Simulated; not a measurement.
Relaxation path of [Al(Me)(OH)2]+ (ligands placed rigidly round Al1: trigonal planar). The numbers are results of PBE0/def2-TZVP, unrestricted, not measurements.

```xyz
9

Al    -0.5471    -0.0082     0.0029
C      1.4473    -0.0082     0.0029
H      1.8310     0.9619    -0.3076
H      1.8486    -0.7617    -0.6695
H      1.8384    -0.1946     1.0011
O     -1.3703     1.4176     0.0029
H     -1.7988     2.2588    -0.0071
O     -1.3707    -1.4347     0.0029
H     -1.8784    -2.2308    -0.0284
```
Charge +1, spin multiplicity 2.

Energy above the end point at the optimiser's evaluations (trial steps that it rejected included):

```json
[
 {"evaluation": "1", "kcal/mol": "20.21"},
 {"evaluation": "3", "kcal/mol": "4.66"},
 {"evaluation": "5", "kcal/mol": "1.88"},
 {"evaluation": "7", "kcal/mol": "1.28"},
 {"evaluation": "9", "kcal/mol": "0.25"},
 {"evaluation": "11", "kcal/mol": "0.07"},
 {"evaluation": "13", "kcal/mol": "0.06"},
 {"evaluation": "15", "kcal/mol": "0.06"},
 {"evaluation": "18", "kcal/mol": "0.06"},
 {"evaluation": "20", "kcal/mol": "0.05"},
 {"evaluation": "22", "kcal/mol": "0.05"},
 {"evaluation": "24", "kcal/mol": "0.04"},
 {"evaluation": "26", "kcal/mol": "0.03"},
 {"evaluation": "28", "kcal/mol": "0.03"},
 {"evaluation": "30", "kcal/mol": "0.02"},
 {"evaluation": "32", "kcal/mol": "0.05"},
 {"evaluation": "34", "kcal/mol": "0.02"},
 {"evaluation": "36", "kcal/mol": "0.02"},
 {"evaluation": "38", "kcal/mol": "0.04"},
 {"evaluation": "40", "kcal/mol": "0.02"},
 {"evaluation": "42", "kcal/mol": "0.03"},
 {"evaluation": "44", "kcal/mol": "0.01"},
 {"evaluation": "47", "kcal/mol": "0.01"},
 {"evaluation": "49", "kcal/mol": "0.01"},
 {"evaluation": "51", "kcal/mol": "0.00"},
 {"evaluation": "53", "kcal/mol": "0.00"},
 {"evaluation": "55", "kcal/mol": "0.00"},
 {"evaluation": "57", "kcal/mol": "0.00"},
 {"evaluation": "59", "kcal/mol": "0.00"},
 {"evaluation": "61", "kcal/mol": "0.00"}
]
```

Distances along the way (Å):

```tsv
evaluation	Al1–C2	O8–H9	Al1–O6
1	1.99	0.94	1.65
13	2.21	0.96	1.63
25	2.21	0.96	1.63
37	2.21	0.96	1.64
49	2.21	0.96	1.64
61	2.22	0.96	1.63
```

Outcome: the intended bonds are there, in a shape that is planar with angles of 105°, 108° and 148°; minimum (Cs). <S²> = 0.76.
